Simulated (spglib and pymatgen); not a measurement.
Space group Fm-3m (No. 225); a = b = c = 10.6151 Å, α = β = γ = 90.00°

```json
[
 {"atom": "K", "site": "8c", "symmetry": "-43m", "x": "0.2500", "y": "0.2500", "z": "0.2500"},
 {"atom": "Na", "site": "4b", "symmetry": "m-3m", "x": "0.5000", "y": "0.5000", "z": "0.5000"},
 {"atom": "Lu", "site": "4a", "symmetry": "m-3m", "x": "0.0000", "y": "0.0000", "z": "0.0000"},
 {"atom": "Cl", "site": "24e", "symmetry": "4m.m", "x": "0.0000", "y": "0.0000", "z": "0.2422"}
]
```

Question: Generate every atomic position in the conventional cell.

Answer: 40 atoms, in fractional coordinates:

| atom | x | y | z |
|---|---|---|---|
| K | 0.2500 | 0.2500 | 0.2500 |
| K | 0.2500 | 0.2500 | 0.7500 |
| K | 0.2500 | 0.7500 | 0.2500 |
| K | 0.2500 | 0.7500 | 0.7500 |
| K | 0.7500 | 0.2500 | 0.2500 |
| K | 0.7500 | 0.2500 | 0.7500 |
| K | 0.7500 | 0.7500 | 0.2500 |
| K | 0.7500 | 0.7500 | 0.7500 |
| Na | 0.0000 | 0.0000 | 0.5000 |
| Na | 0.0000 | 0.5000 | 0.0000 |
| Na | 0.5000 | 0.0000 | 0.0000 |
| Na | 0.5000 | 0.5000 | 0.5000 |
| Lu | 0.0000 | 0.0000 | 0.0000 |
| Lu | 0.0000 | 0.5000 | 0.5000 |
| Lu | 0.5000 | 0.0000 | 0.5000 |
| Lu | 0.5000 | 0.5000 | 0.0000 |
| Cl | 0.0000 | 0.0000 | 0.2422 |
| Cl | 0.0000 | 0.0000 | 0.7578 |
| Cl | 0.0000 | 0.2422 | 0.0000 |
| Cl | 0.0000 | 0.2578 | 0.5000 |
| Cl | 0.0000 | 0.5000 | 0.2578 |
| Cl | 0.0000 | 0.5000 | 0.7422 |
| Cl | 0.0000 | 0.7422 | 0.5000 |
| Cl | 0.0000 | 0.7578 | 0.0000 |
| Cl | 0.2422 | 0.0000 | 0.0000 |
| Cl | 0.2422 | 0.5000 | 0.5000 |
| Cl | 0.2578 | 0.0000 | 0.5000 |
| Cl | 0.2578 | 0.5000 | 0.0000 |
| Cl | 0.5000 | 0.0000 | 0.2578 |
| Cl | 0.5000 | 0.0000 | 0.7422 |
| Cl | 0.5000 | 0.2422 | 0.5000 |
| Cl | 0.5000 | 0.2578 | 0.0000 |
| Cl | 0.5000 | 0.5000 | 0.2422 |
| Cl | 0.5000 | 0.5000 | 0.7578 |
| Cl | 0.5000 | 0.7422 | 0.0000 |
| Cl | 0.5000 | 0.7578 | 0.5000 |
| Cl | 0.7422 | 0.0000 | 0.5000 |
| Cl | 0.7422 | 0.5000 | 0.0000 |
| Cl | 0.7578 | 0.0000 | 0.0000 |
| Cl | 0.7578 | 0.5000 | 0.5000 |

Structure: Materials Project mp-1111639, relaxed with DFT. Worked out with spglib and pymatgen to 0.01 Å.
